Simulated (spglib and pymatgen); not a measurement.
# Sm₂HfS₅ structure problem

```yaml
crystal:
  lattice:
    - [11.56126, 0.00000, 0.00000]
    - [0.00000, 7.88624, 0.00000]
    - [0.00000, 0.00000, 7.32812]
  atoms:
    - { symbol: Sm, position: [0.67693, 0.00160, 0.53126] }
    - { symbol: Sm, position: [0.32307, 0.99840, 0.46874] }
    - { symbol: Sm, position: [0.82307, 0.99840, 0.03126] }
    - { symbol: Sm, position: [0.17693, 0.00160, 0.96874] }
    - { symbol: Sm, position: [0.17693, 0.49840, 0.96874] }
    - { symbol: Sm, position: [0.82307, 0.50160, 0.03126] }
    - { symbol: Sm, position: [0.32307, 0.50160, 0.46874] }
    - { symbol: Sm, position: [0.67693, 0.49840, 0.53126] }
    - { symbol: Hf, position: [0.50659, 0.75000, 0.07385] }
    - { symbol: Hf, position: [0.49341, 0.25000, 0.92615] }
    - { symbol: Hf, position: [0.99341, 0.25000, 0.57385] }
    - { symbol: Hf, position: [0.00659, 0.75000, 0.42615] }
    - { symbol: S, position: [0.41304, 0.53531, 0.83619] }
    - { symbol: S, position: [0.58696, 0.46469, 0.16381] }
    - { symbol: S, position: [0.08696, 0.46469, 0.33619] }
    - { symbol: S, position: [0.91304, 0.53531, 0.66381] }
    - { symbol: S, position: [0.91304, 0.96469, 0.66381] }
    - { symbol: S, position: [0.08696, 0.03531, 0.33619] }
    - { symbol: S, position: [0.58696, 0.03531, 0.16381] }
    - { symbol: S, position: [0.41304, 0.96469, 0.83619] }
    - { symbol: S, position: [0.68288, 0.75000, 0.84169] }
    - { symbol: S, position: [0.31712, 0.25000, 0.15831] }
    - { symbol: S, position: [0.81712, 0.25000, 0.34169] }
    - { symbol: S, position: [0.18288, 0.75000, 0.65831] }
    - { symbol: S, position: [0.50458, 0.75000, 0.44381] }
    - { symbol: S, position: [0.49542, 0.25000, 0.55619] }
    - { symbol: S, position: [0.99542, 0.25000, 0.94381] }
    - { symbol: S, position: [0.00458, 0.75000, 0.05619] }
    - { symbol: S, position: [0.29416, 0.75000, 0.18067] }
    - { symbol: S, position: [0.70584, 0.25000, 0.81933] }
    - { symbol: S, position: [0.20584, 0.25000, 0.68067] }
    - { symbol: S, position: [0.79416, 0.75000, 0.31933] }
```

Problem. Determine the space group and list the independent atoms.

Solution. Orthorhombic, point group mmm, Pearson symbol oP32; the primitive cell holds 32 atoms. Sites, in one of the equivalent choices of origin:

Space group Pnma (No. 62); a = 11.561 Å, b = 7.886 Å, c = 7.328 Å, α = 90.00°, β = 90.00°, γ = 90.00°

```tsv
atom	site	symmetry	x	y	z
Sm	8d	1	0.1769	0.0016	0.9687
Hf	4c	.m.	0.0066	0.7500	0.4262
S	8d	1	0.0870	0.0353	0.3362
S	4c	.m.	0.3171	0.2500	0.1583
S	4c	.m.	0.0046	0.7500	0.0562
S	4c	.m.	0.2058	0.2500	0.6807
```

Structure: Materials Project mp-1202520, relaxed with DFT. Analysis: spglib and pymatgen, 0.01 Å.
